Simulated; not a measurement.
Molecule: SiBr₃ (charge 0, doublet). It need not be the lowest isomer of its formula. 
Structure (B3LYP-D3(BJ)/def2-TZVP minimum search):
```xyz
4

Si     0.0075    -0.0344     0.6428
Br    -1.2014    -1.7323    -0.1648
Br     2.1048    -0.1642    -0.1192
Br    -0.9064     1.9102     0.0268
```
Charge 0, spin multiplicity 2.

Dipole moments at this geometry, in debye (magnitudes).

```tsv
level	program	dipole (D)
SVWN5/def2-TZVPD	unnamed code	0.36
BLYP/def2-TZVPD	unnamed code	…
B3LYP/def2-TZVPD	unnamed code	0.50
PBE0/def2-TZVPD	unnamed code	0.46
BHLYP/def2-TZVPD	unnamed code	0.60
CAM-B3LYP/def2-TZVPD	unnamed code	0.55
wB97M-V/def2-TZVPD	unnamed code	0.57
wB97X-V/def2-TZVPD	unnamed code	0.50
CCSD(T)/def2-SVPD	unnamed code	…
```

Fill in the missing entries.


- BLYP/def2-TZVPD, dipole (D): 0.42
- CCSD(T)/def2-SVPD, dipole (D): 0.46
